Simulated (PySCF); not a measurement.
Gas-phase reaction: 2 (CH3)2S → CS2 + 5 H + C3H7 (i-propyl)

Computed with PySCF (xtb for GFN2) and rigid-rotor harmonic-oscillator thermochemistry at 1 bar. † marks an energy on the PBE0/def2-TZVP geometry and frequencies; other levels use their own. CCSD(T) freezes the core. 6-31G* has spherical d functions here. Open shells (unrestricted): H (multiplicity 2), C3H7 (i-propyl) (multiplicity 2); the rest are closed-shell singlets. GFN2 has no spin-polarisation term. B3LYP is the form with VWN-RPA correlation. CCSD(T) isn't extrapolated to the basis-set limit. The harmonic model lacks anharmonicity and excited electronic states, which grow with temperature; levels with a mode under 35 cm⁻¹ are left out. Internal rotation in (CH3)2S, C3H7 (i-propyl) is treated as a harmonic vibration of one conformer, which makes the entropy rough. Warning, large T1 diagnostic: CS2 (CCSD(T)/def2-SVP†).

| level | ΔE electronic, kJ | ΔH°(298 K), kJ | ΔS°(298 K), J/K | ΔG°(1800 K), kJ |
|---|---|---|---|---|
| B3LYP/def2-TZVP† | 1452 | 1332 | 539 | 272 |
| BLYP/def2-TZVP† | 1397 | 1277 | 539 | 217 |
| CCSD(T)/def2-SVP† | 1387 | 1266 | 539 | 206 |
| GFN2-xTB | 1725 | 1609 | 543 | 545 |
| HF/6-31G* | 1204 | 1070 | 536 | 7 |
| PBE/def2-TZVP† | 1406 | 1285 | 539 | 226 |
| PBE0/def2-QZVP† | 1451 | 1330 | 539 | 271 |
| PBE0/def2-SVP† | 1421 | 1300 | 539 | 240 |
| r2SCAN/def2-TZVP† | 1427 | 1306 | 539 | 246 |
| LDA/def2-TZVP† | 1579 | 1459 | 539 | 399 |
| ωB97X-V/def2-TZVP† | 1505 | 1384 | 539 | 324 |
ΔH° is lowest at HF/6-31G* and highest at GFN2-xTB. No reference value is set beside these.
